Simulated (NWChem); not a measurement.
|  | SMILES | formula | geometry optimised at |
|---|---|---|---|
| A | [Si@@H](O)(C)C=O | C2H6O2Si | PBE0/def2-SVP |
| B | [SiH3]C1OCO1 | C2H6O2Si | PBE0/def2-SVP |
| C | [I][Ge][I] | GeI2, singlet | PBE0/def2-SVP |
| D | O(BC)C | C2H7BO | PBE0/def2-SVP |

### Question
Rank by dipole moment, lowest first, as NWChem gives it at M06-2X/def2-SVP; def2 core potentials past Kr. Flexible species stand in one conformer each, which need not be the lowest.

### Answer
B (0.13 D), D (1.15 D), C (1.61 D), A (2.40 D)
